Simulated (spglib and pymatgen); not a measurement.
# AlPt3 in I4/mcm

Space group I4/mcm (No. 140); a = 5.529 Å, b = 5.529 Å, c = 7.906 Å, α = 90.00°, β = 90.00°, γ = 90.00°

```
atom  site  symmetry       x       y       z
----  ----  --------  ------  ------  ------
Al      4b      -42m  0.0000  0.5000  0.2500
Pt      4a       422  0.0000  0.0000  0.2500
Pt      8h      m.2m  0.2201  0.2799  0.0000
```

Task: Generate every atomic position in the conventional cell.

Result: 16 atoms, in fractional coordinates:

```csv
atom,x,y,z
Al,0.0000,0.5000,0.2500
Al,0.0000,0.5000,0.7500
Al,0.5000,0.0000,0.2500
Al,0.5000,0.0000,0.7500
Pt,0.0000,0.0000,0.2500
Pt,0.0000,0.0000,0.7500
Pt,0.5000,0.5000,0.2500
Pt,0.5000,0.5000,0.7500
Pt,0.2201,0.2799,0.0000
Pt,0.2201,0.7201,0.5000
Pt,0.2799,0.2201,0.5000
Pt,0.2799,0.7799,0.0000
Pt,0.7201,0.2201,0.0000
Pt,0.7201,0.7799,0.5000
Pt,0.7799,0.2799,0.5000
Pt,0.7799,0.7201,0.0000
```

Coordinates from mp-1080448 of the Materials Project (computed, not measured). (spglib and pymatgen; tolerance 0.01 Å.)
